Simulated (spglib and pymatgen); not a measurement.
Space group Imm2 (No. 44); a = 3.935 Å, b = 15.614 Å, c = 9.638 Å, α = β = γ = 90.00°

```tsv
atom	site	symmetry	x	y	z
Er	4d	m..	0.0000	0.1292	0.5848
Er	4d	m..	0.0000	0.3168	0.3769
Er	4d	m..	0.5000	0.1434	0.2339
Er	2a	mm2	0.0000	0.0000	0.9997
Te	2b	mm2	0.0000	0.5000	0.2367
Te	2a	mm2	0.0000	0.0000	0.3378
Pd	4d	m..	0.0000	0.2374	0.0718
```

The cell is strained by -3 % along [110]; perpendicular directions and fractional coordinates are kept.

### Question
Give the symmetry of the changed crystal and its independent sites.

### Answer
Monoclinic, point group 2 (order 2, from 4), Pearson symbol mS22. (No energy is implied.) Sites in one of the equivalent settings:

Space group C2 (No. 5); a = 15.619 Å, b = 9.638 Å, c = 3.928 Å, α = γ = 90.00°, β = 103.74°

| atom | site | symmetry | x | y | z |
|---|---|---|---|---|---|
| Er | 4c | 1 | 0.1292 | 0.4152 | 0.1292 |
| Er | 4c | 1 | 0.3168 | 0.6231 | 0.3168 |
| Er | 4c | 1 | 0.3566 | 0.2661 | 0.3566 |
| Er | 2a | 2 | 0.0000 | 0.0003 | 0.0000 |
| Te | 2b | 2 | 0.5000 | 0.7633 | 0.5000 |
| Te | 2a | 2 | 0.0000 | 0.6622 | 0.0000 |
| Pd | 4c | 1 | 0.2374 | 0.9282 | 0.2374 |

Coordinates from mp-1205487 of the Materials Project (computed, not measured). Worked out with spglib and pymatgen to 0.01 Å.
